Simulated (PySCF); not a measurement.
Gas-phase reaction: Ge2O2 + 4 NO → 2 GeO2 + 2 N2O

Computed with PySCF (xtb for GFN2) and rigid-rotor harmonic-oscillator thermochemistry at 1 bar. † marks an energy on the PBE0/def2-TZVP geometry and frequencies; other levels use their own. MP2 and CCSD(T) freeze the core. Open shells (unrestricted): NO (multiplicity 2); the rest are closed-shell singlets. GFN2 has no spin-polarisation term. Spin-orbit splitting is ignored; it lowers the true energy and changes the entropy of NO. Ge: all electrons, no relativistic terms. Ge2O2, GeO2: computed as isolated molecules; such fragments, hydroxides, amides, oligomers or adducts are transient or little studied in the gas. MP2 isn't extrapolated to the basis-set limit. CCSD(T) isn't extrapolated to the basis-set limit. Warning, large T1 diagnostic: GeO2 (CCSD(T)/def2-TZVPP†).

PBE0/def2-SVP† gives ΔH°(298 K) = -40 kJ.

Question: What do MP2/def2-TZVPP†, CCSD(T)/def2-TZVPP†, GFN2-xTB give?

Answer: MP2/def2-TZVPP†: -263 kJ; CCSD(T)/def2-TZVPP†: -77 kJ; GFN2-xTB: -927 kJ. For scale, ΔH°(298 K) is -40 kJ at this level, -10 kJ at ωB97M-V/def2-TZVP†, and runs from -927 to 428 kJ over the 20 levels computed.
